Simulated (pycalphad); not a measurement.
Computed with pycalphad from the COST 507 light-alloy database (1999), at 1 atm. These are 1990s assessments: newer ones move some temperatures and phases. Amounts are mole fractions of atoms.

Task: Compare equilibrium and Scheil-Gulliver solidification of Mn-83.6Ti (at.%).

Result: Both start at the liquidus, 1726 K. In full equilibrium the last liquid goes at 1581 K (range 145 K), and at 1550 K the alloy holds bcc. With no diffusion in the solid (Scheil-Gulliver, steps of 4 K) the liquid lasts to an invariant point at 1456 K (range 270 K), where the last 0.11 of it freezes; the solid then holds bcc 0.96, BETA_TIMN 0.04.

```csv
"last step ahead of the change, T (K)",liquid left there,liquid composition there (at.%),solids forming below it
1726,1.00,83.6 Ti,bcc
1456,0.11,62.0 Ti,bcc + BETA_TIMN
```
Solids once formed stay as they are in this model, so peritectic reactions do not proceed; the changes are located to one step.
